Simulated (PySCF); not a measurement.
Gas-phase reaction: 3 SiCl3 + 2 SiH4 + SiH ⇌ 3 H3SiSiCl3

Computed with PySCF and rigid-rotor harmonic-oscillator thermochemistry at 1 bar. † marks an energy on the PBE0/def2-TZVP geometry and frequencies; other levels use their own. CCSD(T) freezes the core. 6-31G* has spherical d functions here. Open shells (unrestricted): SiCl3 (multiplicity 2), SiH (multiplicity 2); the rest are closed-shell singlets. Spin-orbit splitting is ignored; it lowers the true energy and changes the entropy of SiH. H3SiSiCl3: computed as isolated molecules; such fragments, hydroxides, amides, oligomers or adducts are transient or little studied in the gas. CCSD(T) isn't extrapolated to the basis-set limit.

HF/6-31G* gives ΔH°(298 K) = -614 kJ.

**Question.** What do PBE/def2-TZVP†, ωB97X-V/def2-TZVP†, CCSD(T)/def2-SVP† give?

**Answer.** PBE/def2-TZVP†: -764 kJ; ωB97X-V/def2-TZVP†: -841 kJ; CCSD(T)/def2-SVP†: -760 kJ. For scale, ΔH°(298 K) is -614 kJ at this level, -818 kJ at ωB97M-V/def2-TZVP†, and runs from -893 to -601 kJ over the 19 levels computed († marks an energy on the PBE0/def2-TZVP geometry).
